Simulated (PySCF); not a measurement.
Gas-phase reaction: 2 GaF₃ + 3 C₃H₇ (i-propyl) = 2 Ga(CH₃)₃ + 3 CHF₂

Energies from PySCF, thermal terms from the rigid-rotor harmonic-oscillator model, ideal gas at 1 bar. † marks an energy on the PBE0/def2-TZVP geometry and frequencies; other levels use their own. MP2 freezes the core. Open shells (unrestricted): C₃H₇ (i-propyl) (multiplicity 2), CHF₂ (multiplicity 2); the rest are closed-shell singlets. Ga: all electrons, no relativistic terms. CHF₂: computed as isolated molecules; such fragments, hydroxides, amides, oligomers or adducts are transient or little studied in the gas. MP2 isn't extrapolated to the basis-set limit.

```csv
level,"ΔH°(298 K), kJ"
MP2/def2-SVP†,___
MP2/def2-TZVPP†,___
PBE0/def2-TZVP,691
ωB97M-V/def2-TZVP†,702
ωB97X-V/def2-TZVP†,709
```

Problem. Some entries are withheld; supply them.

Solution. 
- MP2/def2-SVP†, ΔH°(298 K), kJ: 810
- MP2/def2-TZVPP†, ΔH°(298 K), kJ: 753
